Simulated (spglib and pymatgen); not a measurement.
Simulated powder pattern, Co Kα, λ = 1.79026 Å (kinematic, ideal powder, no thermal factors, no anomalous dispersion; the 14 strongest lines at most, above 1 %, up to 2θ = 90°):

```csv
2θ (°),I/Imax (%)
29.24,6.2
32.44,14
33.92,11
37.38,59
38.06,100
46.53,64
51.86,18
55.38,24
61.15,29
67.92,21
70.46,11
75.16,20
80.18,6.8
80.60,24
```

Which structure gives this pattern?
A. Na(Cu2Sb)2, R-3m, hexagonal axes (No. 166), a = b = 4.2382 Å, c = 25.2980 Å, α = β = 90.00°, γ = 120.00°
B. K5CuSb2, R-3m, hexagonal axes (No. 166), a = b = 5.9494 Å, c = 28.0898 Å, α = β = 90.00°, γ = 120.00°
C. Hf2CuSb3, P-4m2 (No. 115), a = b = 3.9137 Å, c = 8.5853 Å, α = β = γ = 90.00°
D. Eu(CuSb)2, P4/nmm, origin choice 1 (No. 129), a = b = 4.5324 Å, c = 10.6408 Å, α = β = γ = 90.00°

D, Eu(CuSb)2, P4/nmm, origin choice 1 (No. 129), a = b = 4.5324 Å, c = 10.6408 Å, α = β = γ = 90.00°

Other candidates: K5CuSb2, DFT-relaxed, Materials Project mp-27999; Na(Cu2Sb)2, DFT-relaxed, Materials Project mp-8607; Hf2CuSb3, DFT-relaxed, Materials Project mp-19928.

Structure: Materials Project mp-505769, relaxed with DFT. By spglib and pymatgen, symprec 0.01 Å.
